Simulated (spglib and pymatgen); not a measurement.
Bi2O3: a form to analyse

```
Bi2O3
1.0
    7.67071     0.00000     0.00000
   -3.83536     6.64303     0.00000
    0.00000     0.00000     5.92564
Bi O
8 12
Direct
  0.35204   0.17602   0.72670
  0.17602   0.35204   0.22670
  0.82398   0.17602   0.72670
  0.64796   0.82398   0.22670
  0.82398   0.64796   0.72670
  0.17602   0.82398   0.22670
  0.33333   0.66667   0.72793
  0.66667   0.33333   0.22793
  0.53809   0.07617   0.00772
  0.46192   0.53809   0.50772
  0.92383   0.46192   0.00772
  0.46191   0.92383   0.50772
  0.53808   0.46191   0.00772
  0.07617   0.53808   0.50772
  0.74434   0.87217   0.83595
  0.87217   0.74434   0.33595
  0.12783   0.87217   0.83595
  0.25566   0.12783   0.33595
  0.12783   0.25566   0.83595
  0.87217   0.12783   0.33595
```

Compute the reciprocal basis b1, b2, b3 (a_i·b_j = 2π δ_ij).

rows in 1/Å:
```
0.8191  0.4729  0.0000
0.0000  0.9458  0.0000
0.0000  0.0000  1.0603
```

Zone volume 0.8215 Å⁻³.

Reduce the Γ-centred 4×4×4 Monkhorst–Pack mesh by symmetry and time reversal: how many points are left?

12 of 64.

Coordinates from mp-1188316 of the Materials Project (computed, not measured). (spglib and pymatgen; tolerance 0.01 Å.)
